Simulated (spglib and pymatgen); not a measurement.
```cif
data_Eu4Ge8Ni4
_chemical_formula_sum 'Eu4 Ni4 Ge8'
_space_group_name_H-M_alt 'Cmcm'
_space_group_IT_number 63
_space_group_name_Hall '-C 2c 2'
_cell_length_a 4.31360
_cell_length_b 16.98119
_cell_length_c 4.18500
_cell_angle_alpha 90.000
_cell_angle_beta 90.000
_cell_angle_gamma 90.000
loop_
_space_group_symop_operation_xyz
  'x, y, z'
  '-x, -y, -z'
  '-x, -y, z+1/2'
  'x, y, -z+1/2'
  'x, -y, -z'
  '-x, y, z'
  '-x, y, -z+1/2'
  'x, -y, z+1/2'
  'x+1/2, y+1/2, z'
  '-x+1/2, -y+1/2, -z'
  '-x+1/2, -y+1/2, z+1/2'
  'x+1/2, y+1/2, -z+1/2'
  'x+1/2, -y+1/2, -z'
  '-x+1/2, y+1/2, z'
  '-x+1/2, y+1/2, -z+1/2'
  'x+1/2, -y+1/2, z+1/2'
loop_
_atom_site_label
_atom_site_type_symbol
_atom_site_symmetry_multiplicity
_atom_site_Wyckoff_symbol
_atom_site_fract_x
_atom_site_fract_y
_atom_site_fract_z
_atom_site_occupancy
Eu1 Eu 4 c 0.00000 0.10785 0.25000 1
Ni1 Ni 4 c 0.00000 0.31897 0.25000 1
Ge1 Ge 4 c 0.00000 0.45627 0.25000 1
Ge2 Ge 4 c 0.00000 0.24955 0.75000 1
```

### Question
Describe the stacking of atomic layers parallel to (100) and the surface mesh of an ideal cut.

### Answer
Surface mesh 4.185 Å × 16.981 Å, angle 90.0°, area 71.07 Å². The stacking repeats (up to a lateral shift) every 2.157 Å. Layers (atoms within 0.1 Å grouped), per mesh:

| layer | height (Å) | atoms | gap to next (Å) |
|---|---|---|---|
| 1 | 0.00 | Eu2 Ge4 Ni2 | 2.16 |

The structure is the DFT-relaxed one (GGA, GGA+U or r2SCAN) of Materials Project entry mp-1080556. (spglib and pymatgen; tolerance 0.01 Å.)
